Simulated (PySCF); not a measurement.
Si(Br)(OH)3 (BrH₃O₃Si), SMILES O[Si](O)(O)Br. Atoms are numbered in the order given.

```xyz
8

O      0.1922    -2.0155    -0.5683
Si    -0.5260    -0.6723     0.0790
O     -0.8466    -0.9364     1.6811
O     -1.9411    -0.3651    -0.7226
Br     0.8588     1.0972    -0.1292
H      0.5158    -1.9145    -1.4805
H     -0.0640    -1.0089     2.2549
H     -2.3815     0.4689    -0.4828
```

Geometry: PBE-D3(BJ)/def2-SVP. Other conformers were not sampled.

All values below come from PBE/def2-TZVP (PySCF).

ESP charges are fitted to the potential on shells at 1.4 to 2.0 van der Waals radii. Atomic charges (e):

| atom | IAO | Löwdin | ESP fit | meta-Löwdin |
|---|---|---|---|---|
| O1 | -0.77 | [?] | -0.49 | -0.72 |
| Si2 | 1.46 | [?] | 0.48 | 1.37 |
| O3 | -0.77 | [?] | -0.49 | -0.72 |
| O4 | -0.77 | [?] | -0.48 | -0.72 |
| Br5 | -0.30 | [?] | -0.19 | -0.30 |
| H6 | 0.38 | [?] | 0.39 | 0.36 |
| H7 | 0.38 | [?] | 0.39 | 0.36 |
| H8 | 0.38 | [?] | 0.39 | 0.36 |

Problem. Complete the blanks. (Estimate from the structure and the level; the computed values follow.)

Solution. 
- O1, Löwdin: -0.08
- Si2, Löwdin: -0.47
- O3, Löwdin: -0.08
- O4, Löwdin: -0.08
- Br5, Löwdin: 0.14
- H6, Löwdin: 0.19
- H7, Löwdin: 0.19
- H8, Löwdin: 0.19

Problem. Give the Mayer and Wiberg (Löwdin basis) orders of the bonds. (An estimate is asked for; the answer gives what the named calculation found.)

Solution. 
```json
[
 {"bond": "O1–Si2", "Mayer": "1.28", "Wiberg": "1.70"},
 {"bond": "Si2–O3", "Mayer": "1.28", "Wiberg": "1.70"},
 {"bond": "Si2–O4", "Mayer": "1.28", "Wiberg": "1.70"},
 {"bond": "Si2–Br5", "Mayer": "1.07", "Wiberg": "1.66"},
 {"bond": "O1–H6", "Mayer": "0.87", "Wiberg": "1.00"},
 {"bond": "O3–H7", "Mayer": "0.87", "Wiberg": "1.00"},
 {"bond": "O4–H8", "Mayer": "0.87", "Wiberg": "1.00"}
]
```
